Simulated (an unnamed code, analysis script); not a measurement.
# LiCuO2: non-collinear orders

Do the moments of LiCuO2 prefer to cant? Several patterns are started on spinors.

Program: the unnamed code. Level of theory: PBE with U = 6 eV on Cu d, PAW (JTH files). Results are calculated unless marked as measured.

Report form: the programs' logs are mostly left out.

### Step 1. The starting structure

Symmetry: P3m1, No. 156, trigonal system. The conventional cell has a = 2.968 Å, b = 2.968 Å, c = 5.090 Å, α = 90.00°, β = 90.00°, γ = 120.00°. Nearest to Li lie 4 O at 1.89 to 2.00 Å. Nearest to Cu lie 6 O at 1.99 to 2.07 Å. Nearest to O lie 3 Li at 2.00 Å and 3 Cu at 2.07 Å. O has 1 Li at 1.89 Å and 3 Cu at 1.99 Å nearest. Farther neighbours and most contacts between anions are not listed.

The cell comes from the Materials Project, a database of computed structures, and the real compound, where it exists, may take another one.

The cell of this run holds 16 atoms, 4 of them with a starting moment; values «a cell» refer to the cell of the run in question.

### Step 2. Starting state

The work starts on two spin channels, which tell the size of the moments.

Input file input.yaml:

```yaml
crystal:
  lattice:
    - [1.4842307826, -2.5707631255, -5.09045]
    - [1.4842307826, -2.5707631255, 5.09045]
    - [-5.9369231302, 0.0, 0.0]
  atoms:
    - { symbol: Li, position: [0.2017625, 0.7982375, 0.5] }
    - { symbol: Li, position: [0.7017625, 0.2982375, 0.5] }
    - { symbol: Li, position: [0.2017625, 0.7982375, 0.0] }
    - { symbol: Li, position: [0.7017625, 0.2982375, 0.0] }
    - { symbol: Cu, position: [0.152938165, 0.180395165, 0.333333335], spin: 1.0 }
    - { symbol: Cu, position: [0.652938165, 0.680395165, 0.333333335], spin: 1.0 }
    - { symbol: Cu, position: [0.152938165, 0.180395165, 0.833333335], spin: 1.0 }
    - { symbol: Cu, position: [0.652938165, 0.680395165, 0.833333335], spin: 1.0 }
    - { symbol: O, position: [0.933451835, 0.733214835, 0.166666665] }
    - { symbol: O, position: [0.433451835, 0.233214835, 0.166666665] }
    - { symbol: O, position: [0.933451835, 0.733214835, 0.666666665] }
    - { symbol: O, position: [0.433451835, 0.233214835, 0.666666665] }
    - { symbol: O, position: [0.3873475, 0.6126525, 0.5] }
    - { symbol: O, position: [0.8873475, 0.1126525, 0.5] }
    - { symbol: O, position: [0.3873475, 0.6126525, 0.0] }
    - { symbol: O, position: [0.8873475, 0.1126525, 0.0] }
magnetization:
  spin_polarized: true
kpoints:
  mp_grid: { grid: [4, 4, 4] }
hamiltonian:
  xc: pbe
  pseudopotentials: { kind: paw, source: jth }
  hubbard: { sites: [{ species: Cu, l: d, u_eff: 6.0 }] }
scf:
  occupations: { method: cold, width: 0.02 }
  max_iter: 120
  convergence: { dr2_threshold: 1.0e-08 }
```

Launch:

```console
> dft run input.yaml --threads 4 --pin off --max-ram 8192MiB --backend cpu --events-out ev --progress --plain --runs-dir out
```

It took 6.9 min on 4 threads of Arm Neoverse N1, shared host; peak memory 3.9 GiB.

Spin moment in the atom's sphere by atom:

```csv
atom,spin moment in the atom's sphere (μB)
Li1,0.011
Li2,0.011
Li3,0.011
Li4,0.011
Cu5,0.845
Cu6,0.845
Cu7,0.845
Cu8,0.845
O9,0.439
O10,0.439
O11,0.439
O12,0.439
O13,0.585
O14,0.585
O15,0.585
O16,0.585
```

Tables count atoms from 1; parts of the log count from 0.

The run ends ferromagnetic, with a net moment of 8 μB a cell. Only this order was typed.

The runs on spinors take the mesh 3×3×3.

Signs and angles in the names of the patterns follow the order of the magnetic atoms in the input, which need not be their order in space.

In the spinor runs that follow the search for lower states is off.

### Step 3. Start: ferro

The parallel pattern comes first.

Changes to input.yaml since step 2:

```diff
@@ -10,6 +10,6 @@
     - { symbol: Li, position: [0.7017625, 0.2982375, 0.0] }
-    - { symbol: Cu, position: [0.152938165, 0.180395165, 0.333333335], spin: 1.0 }
-    - { symbol: Cu, position: [0.652938165, 0.680395165, 0.333333335], spin: 1.0 }
-    - { symbol: Cu, position: [0.152938165, 0.180395165, 0.833333335], spin: 1.0 }
-    - { symbol: Cu, position: [0.652938165, 0.680395165, 0.833333335], spin: 1.0 }
+    - { symbol: Cu, position: [0.152938165, 0.180395165, 0.333333335], spin: 0.84, spin_axis: [0.0, 0.0, 1.0] }
+    - { symbol: Cu, position: [0.652938165, 0.680395165, 0.333333335], spin: 0.84, spin_axis: [0.0, 0.0, 1.0] }
+    - { symbol: Cu, position: [0.152938165, 0.180395165, 0.833333335], spin: 0.84, spin_axis: [0.0, 0.0, 1.0] }
+    - { symbol: Cu, position: [0.652938165, 0.680395165, 0.833333335], spin: 0.84, spin_axis: [0.0, 0.0, 1.0] }
     - { symbol: O, position: [0.933451835, 0.733214835, 0.166666665] }
@@ -22,6 +22,4 @@
     - { symbol: O, position: [0.8873475, 0.1126525, 0.0] }
-magnetization:
-  spin_polarized: true
 kpoints:
-  mp_grid: { grid: [4, 4, 4] }
+  mp_grid: { grid: [3, 3, 3] }
 hamiltonian:
@@ -34 +32,6 @@
   convergence: { dr2_threshold: 1.0e-08 }
+  lower_state_search: "off"
+basis:
+  ecutwfc: 1380.0
+magnetization:
+  noncollinear: true
```

Launch:

```console
> dft run input.yaml --threads 2 --pin off --max-ram 4096MiB --backend cpu --events-out ev --progress --plain --runs-dir out
```

Wall time 15 min (2 threads); peak memory 3.8 GiB; 31 min of CPU time.

It ends ferromagnetic; the largest site carries 0.845 μB.

Spin moment in the atom's sphere by atom:

```csv
atom,x (μB),y (μB),z (μB),size
Li1,0.000,0.000,0.011,0.011
Li2,0.000,0.000,0.011,0.011
Li3,0.000,0.000,0.011,0.011
Li4,0.000,0.000,0.011,0.011
Cu5,0.000,0.000,0.845,0.845
Cu6,0.000,0.000,0.845,0.845
Cu7,0.000,0.000,0.845,0.845
Cu8,0.000,0.000,0.845,0.845
O9,0.000,0.000,0.439,0.439
O10,0.000,0.000,0.439,0.439
O11,0.000,0.000,0.439,0.439
O12,0.000,0.000,0.439,0.439
O13,0.000,0.000,0.585,0.585
O14,0.000,0.000,0.585,0.585
O15,0.000,0.000,0.585,0.585
O16,0.000,0.000,0.585,0.585
```

### Step 4. Start: 90 degrees in a plane

A symmetric pattern; a run keeps it where it is stationary.

input.yaml, the sections that differ from step 3:

```yaml
crystal:
  lattice:
    - [1.4842307826, -2.5707631255, -5.09045]
    - [1.4842307826, -2.5707631255, 5.09045]
    - [-5.9369231302, 0.0, 0.0]
  atoms:
    - { symbol: Li, position: [0.2017625, 0.7982375, 0.5] }
    - { symbol: Li, position: [0.7017625, 0.2982375, 0.5] }
    - { symbol: Li, position: [0.2017625, 0.7982375, 0.0] }
    - { symbol: Li, position: [0.7017625, 0.2982375, 0.0] }
    - { symbol: Cu, position: [0.152938165, 0.180395165, 0.333333335], spin: 0.84, spin_axis: [1.0, 0.0, 0.0] }
    - { symbol: Cu, position: [0.652938165, 0.680395165, 0.333333335], spin: 0.84, spin_axis: [0.0, 1.0, 0.0] }
    - { symbol: Cu, position: [0.152938165, 0.180395165, 0.833333335], spin: 0.84, spin_axis: [-1.0, 0.0, 0.0] }
    - { symbol: Cu, position: [0.652938165, 0.680395165, 0.833333335], spin: 0.84, spin_axis: [0.0, -1.0, 0.0] }
    - { symbol: O, position: [0.933451835, 0.733214835, 0.166666665] }
    - { symbol: O, position: [0.433451835, 0.233214835, 0.166666665] }
    - { symbol: O, position: [0.933451835, 0.733214835, 0.666666665] }
    - { symbol: O, position: [0.433451835, 0.233214835, 0.666666665] }
    - { symbol: O, position: [0.3873475, 0.6126525, 0.5] }
    - { symbol: O, position: [0.8873475, 0.1126525, 0.5] }
    - { symbol: O, position: [0.3873475, 0.6126525, 0.0] }
    - { symbol: O, position: [0.8873475, 0.1126525, 0.0] }
# kpoints, hamiltonian, scf, basis, magnetization: as in step 3
```

Run time: 55 min. Hardware: 2 threads; peak memory 3.9 GiB; 1.8 h of CPU time.

It ends coplanar compensated; the largest site carries 0.841 μB.

Spin moment in the atom's sphere by atom:

```csv
atom,x (μB),y (μB),z (μB),size
Li1,-0.001,-0.008,0.000,0.008
Li2,-0.008,-0.001,0.000,0.008
Li3,0.001,0.008,0.000,0.008
Li4,0.008,0.001,0.000,0.008
Cu5,0.816,0.204,0.000,0.841
Cu6,0.204,0.816,0.000,0.841
Cu7,-0.816,-0.204,0.000,0.841
Cu8,-0.204,-0.816,0.000,0.841
O9,0.152,0.028,0.000,0.154
O10,0.028,0.152,0.000,0.154
O11,-0.152,-0.028,0.000,0.154
O12,-0.028,-0.152,0.000,0.154
O13,0.212,0.045,0.000,0.217
O14,0.044,0.212,0.000,0.217
O15,-0.212,-0.045,0.000,0.217
O16,-0.044,-0.212,0.000,0.217
```

### Step 5. Start: random 2

Random directions favour no pattern, so the moments can find one that was not thought of.

input.yaml, the sections that differ from step 4:

```yaml
crystal:
  lattice:
    - [1.4842307826, -2.5707631255, -5.09045]
    - [1.4842307826, -2.5707631255, 5.09045]
    - [-5.9369231302, 0.0, 0.0]
  atoms:
    - { symbol: Li, position: [0.2017625, 0.7982375, 0.5] }
    - { symbol: Li, position: [0.7017625, 0.2982375, 0.5] }
    - { symbol: Li, position: [0.2017625, 0.7982375, 0.0] }
    - { symbol: Li, position: [0.7017625, 0.2982375, 0.0] }
    - { symbol: Cu, position: [0.152938165, 0.180395165, 0.333333335], spin: 0.84, spin_axis: [-0.571819, 0.506989, -0.644969] }
    - { symbol: Cu, position: [0.652938165, 0.680395165, 0.333333335], spin: 0.84, spin_axis: [-0.899784, -0.282425, 0.332604] }
    - { symbol: Cu, position: [0.152938165, 0.180395165, 0.833333335], spin: 0.84, spin_axis: [-0.644073, 0.57613, 0.503234] }
    - { symbol: Cu, position: [0.652938165, 0.680395165, 0.833333335], spin: 0.84, spin_axis: [0.147415, 0.914748, 0.376171] }
    - { symbol: O, position: [0.933451835, 0.733214835, 0.166666665] }
    - { symbol: O, position: [0.433451835, 0.233214835, 0.166666665] }
    - { symbol: O, position: [0.933451835, 0.733214835, 0.666666665] }
    - { symbol: O, position: [0.433451835, 0.233214835, 0.666666665] }
    - { symbol: O, position: [0.3873475, 0.6126525, 0.5] }
    - { symbol: O, position: [0.8873475, 0.1126525, 0.5] }
    - { symbol: O, position: [0.3873475, 0.6126525, 0.0] }
    - { symbol: O, position: [0.8873475, 0.1126525, 0.0] }
# kpoints, hamiltonian, scf, basis, magnetization: as in step 4
```

Launch:

```console
> dft run input.yaml --threads 4 --pin off --max-ram 8192MiB --backend cpu --events-out ev --progress --plain --runs-dir out
```

It took 20 min on 4 threads; peak memory 7.1 GiB.

It ends ferromagnetic; the largest site carries 0.845 μB.

Spin moment in the atom's sphere by atom:

```csv
atom,x (μB),y (μB),z (μB),size
Li1,-0.008,0.007,0.002,0.011
Li2,-0.008,0.007,0.002,0.011
Li3,-0.008,0.007,0.002,0.011
Li4,-0.008,0.007,0.002,0.011
Cu5,-0.624,0.543,0.172,0.845
Cu6,-0.624,0.543,0.172,0.845
Cu7,-0.624,0.543,0.172,0.845
Cu8,-0.624,0.543,0.172,0.845
O9,-0.324,0.282,0.089,0.439
O10,-0.324,0.282,0.089,0.439
O11,-0.324,0.282,0.089,0.439
O12,-0.324,0.282,0.089,0.439
O13,-0.433,0.376,0.119,0.585
O14,-0.433,0.376,0.119,0.585
O15,-0.432,0.376,0.119,0.585
O16,-0.433,0.376,0.119,0.585
```

### Step 6. Start: collinear ++--

input.yaml, the sections that differ from step 5:

```yaml
crystal:
  lattice:
    - [1.4842307826, -2.5707631255, -5.09045]
    - [1.4842307826, -2.5707631255, 5.09045]
    - [-5.9369231302, 0.0, 0.0]
  atoms:
    - { symbol: Li, position: [0.2017625, 0.7982375, 0.5] }
    - { symbol: Li, position: [0.7017625, 0.2982375, 0.5] }
    - { symbol: Li, position: [0.2017625, 0.7982375, 0.0] }
    - { symbol: Li, position: [0.7017625, 0.2982375, 0.0] }
    - { symbol: Cu, position: [0.152938165, 0.180395165, 0.333333335], spin: 0.84, spin_axis: [0.0, 0.0, 1.0] }
    - { symbol: Cu, position: [0.652938165, 0.680395165, 0.333333335], spin: 0.84, spin_axis: [0.0, 0.0, 1.0] }
    - { symbol: Cu, position: [0.152938165, 0.180395165, 0.833333335], spin: 0.84, spin_axis: [0.0, 0.0, -1.0] }
    - { symbol: Cu, position: [0.652938165, 0.680395165, 0.833333335], spin: 0.84, spin_axis: [0.0, 0.0, -1.0] }
    - { symbol: O, position: [0.933451835, 0.733214835, 0.166666665] }
    - { symbol: O, position: [0.433451835, 0.233214835, 0.166666665] }
    - { symbol: O, position: [0.933451835, 0.733214835, 0.666666665] }
    - { symbol: O, position: [0.433451835, 0.233214835, 0.666666665] }
    - { symbol: O, position: [0.3873475, 0.6126525, 0.5] }
    - { symbol: O, position: [0.8873475, 0.1126525, 0.5] }
    - { symbol: O, position: [0.3873475, 0.6126525, 0.0] }
    - { symbol: O, position: [0.8873475, 0.1126525, 0.0] }
# kpoints, hamiltonian, scf, basis, magnetization: as in step 5
```

Launch:

```console
> dft run input.yaml --threads 2 --pin off --max-ram 4096MiB --backend cpu --events-out ev --progress --plain --runs-dir out
```

Elapsed: 10 min, on 2 threads; peak memory 3.7 GiB; 20 min of CPU time.

It ends antiferromagnetic; the largest site carries 0.843 μB.

Spin moment in the atom's sphere by atom:

```csv
atom,x (μB),y (μB),z (μB),size
Li1,0.000,0.000,-0.008,0.008
Li2,0.000,0.000,-0.008,0.008
Li3,0.000,0.000,0.008,0.008
Li4,0.000,0.000,0.008,0.008
Cu5,0.000,0.000,0.843,0.843
Cu6,0.000,0.000,0.843,0.843
Cu7,0.000,0.000,-0.843,0.843
Cu8,0.000,0.000,-0.843,0.843
O9,0.000,0.000,0.141,0.141
O10,0.000,0.000,0.141,0.141
O11,0.000,0.000,-0.141,0.141
O12,0.000,0.000,-0.141,0.141
O13,0.000,0.000,0.202,0.202
O14,0.000,0.000,0.202,0.202
O15,0.000,0.000,-0.202,0.202
O16,0.000,0.000,-0.202,0.202
```

### Step 7. Start: tetrahedral

input.yaml, the sections that differ from step 6:

```yaml
crystal:
  lattice:
    - [1.4842307826, -2.5707631255, -5.09045]
    - [1.4842307826, -2.5707631255, 5.09045]
    - [-5.9369231302, 0.0, 0.0]
  atoms:
    - { symbol: Li, position: [0.2017625, 0.7982375, 0.5] }
    - { symbol: Li, position: [0.7017625, 0.2982375, 0.5] }
    - { symbol: Li, position: [0.2017625, 0.7982375, 0.0] }
    - { symbol: Li, position: [0.7017625, 0.2982375, 0.0] }
    - { symbol: Cu, position: [0.152938165, 0.180395165, 0.333333335], spin: 0.84, spin_axis: [0.57735, 0.57735, 0.57735] }
    - { symbol: Cu, position: [0.652938165, 0.680395165, 0.333333335], spin: 0.84, spin_axis: [0.57735, -0.57735, -0.57735] }
    - { symbol: Cu, position: [0.152938165, 0.180395165, 0.833333335], spin: 0.84, spin_axis: [-0.57735, 0.57735, -0.57735] }
    - { symbol: Cu, position: [0.652938165, 0.680395165, 0.833333335], spin: 0.84, spin_axis: [-0.57735, -0.57735, 0.57735] }
    - { symbol: O, position: [0.933451835, 0.733214835, 0.166666665] }
    - { symbol: O, position: [0.433451835, 0.233214835, 0.166666665] }
    - { symbol: O, position: [0.933451835, 0.733214835, 0.666666665] }
    - { symbol: O, position: [0.433451835, 0.233214835, 0.666666665] }
    - { symbol: O, position: [0.3873475, 0.6126525, 0.5] }
    - { symbol: O, position: [0.8873475, 0.1126525, 0.5] }
    - { symbol: O, position: [0.3873475, 0.6126525, 0.0] }
    - { symbol: O, position: [0.8873475, 0.1126525, 0.0] }
# kpoints, hamiltonian, scf, basis, magnetization: as in step 6
```

Launch:

```console
> dft run input.yaml --threads 4 --pin off --max-ram 8192MiB --backend cpu --events-out ev --progress --plain --runs-dir out
```

The job ended after 16 min (4 threads; peak memory 7 GiB).

The run was cut off at the time left to it in the session, and no result is taken from it.

### Step 8. Start: collinear +-+-

input.yaml, the sections that differ from step 7:

```yaml
crystal:
  lattice:
    - [1.4842307826, -2.5707631255, -5.09045]
    - [1.4842307826, -2.5707631255, 5.09045]
    - [-5.9369231302, 0.0, 0.0]
  atoms:
    - { symbol: Li, position: [0.2017625, 0.7982375, 0.5] }
    - { symbol: Li, position: [0.7017625, 0.2982375, 0.5] }
    - { symbol: Li, position: [0.2017625, 0.7982375, 0.0] }
    - { symbol: Li, position: [0.7017625, 0.2982375, 0.0] }
    - { symbol: Cu, position: [0.152938165, 0.180395165, 0.333333335], spin: 0.84, spin_axis: [0.0, 0.0, 1.0] }
    - { symbol: Cu, position: [0.652938165, 0.680395165, 0.333333335], spin: 0.84, spin_axis: [0.0, 0.0, -1.0] }
    - { symbol: Cu, position: [0.152938165, 0.180395165, 0.833333335], spin: 0.84, spin_axis: [0.0, 0.0, 1.0] }
    - { symbol: Cu, position: [0.652938165, 0.680395165, 0.833333335], spin: 0.84, spin_axis: [0.0, 0.0, -1.0] }
    - { symbol: O, position: [0.933451835, 0.733214835, 0.166666665] }
    - { symbol: O, position: [0.433451835, 0.233214835, 0.166666665] }
    - { symbol: O, position: [0.933451835, 0.733214835, 0.666666665] }
    - { symbol: O, position: [0.433451835, 0.233214835, 0.666666665] }
    - { symbol: O, position: [0.3873475, 0.6126525, 0.5] }
    - { symbol: O, position: [0.8873475, 0.1126525, 0.5] }
    - { symbol: O, position: [0.3873475, 0.6126525, 0.0] }
    - { symbol: O, position: [0.8873475, 0.1126525, 0.0] }
# kpoints, hamiltonian, scf, basis, magnetization: as in step 7
```

The job ended after 6.3 min (4 threads; peak memory 7.7 GiB; 25 min of CPU time).

It ends antiferromagnetic; the largest site carries 0.844 μB.

### Step 9. Side runs that gave no result

| changed | outcome |
| --- | --- |
| none (memory cap of the command) | refused or stopped by the program |

### Step 10. Ranking

The last two columns average e·e over the pairs of the two nearest shells of magnetic atoms: 1 is parallel, −1 opposed.

The states reached:

```csv
start,final state,energy (meV/magnetic atom),net moment (μB/cell),mean moment (μB),least moment (μB),typed angles to the first (deg),final angles to the first (deg),triple product of the first three,"mean cosine, nearest magnetic neighbours",second shell
ferro,ferromagnetic,0,8,0.8449,0.8449,0 0 0,0 0 0,0,1,1
90 degrees in a plane,coplanar compensated,81.68,0,0.8412,0.8412,90 180 90,62 180 118,0,-0.33,-0.13
random 2,ferromagnetic,0,8,0.8449,0.8449,81 70 82,0 0 0,0,1,1
collinear ++--,antiferromagnetic,82.01,0,0.8427,0.8427,0 180 180,0 180 180,0,-0.33,0
collinear +-+-,antiferromagnetic,84.34,0,0.844,0.844,180 0 180,180 0 180,0,-0.33,-0.5
```

### Step 11. What came out

- lowest state found: ferromagnetic
- mean cosine between nearest magnetic neighbours there: 1.0
- net moment of the lowest state: 8 μB a cell
- mean moment in the lowest state: 0.845 μB

What this shows: The lowest state found is ferromagnetic, reached from the start «ferro», 81.7 meV a magnetic atom under the next one (coplanar compensated). 2 of the 5 converged starts end within 0.1 meV of the lowest. 2 starts left the typed angles, so their energies belong to the state reached. No result came from «random 1» (not run) and «tetrahedral». Without spin–orbit coupling only the angles between moments count. Under a U each start can settle in its own orbital filling, which enters the ranking. Only the listed patterns were tried. The 6 spinor runs took 2.1 h of wall time, added up.

[Logs and program files are shortened in this print: banners, set-up blocks, solver, clock and traceback lines can be left out without a mark of their own.]

[Logs are printed without paths, hosts, clocks, repeated set-up lines and the standing remarks that a program may print on its own settings, such as how far it seeks lower states.]

[Hosts, paths, dates, database ids (printed as entryN), source tags and the programs' standing remarks are cut or masked in the printed files.]
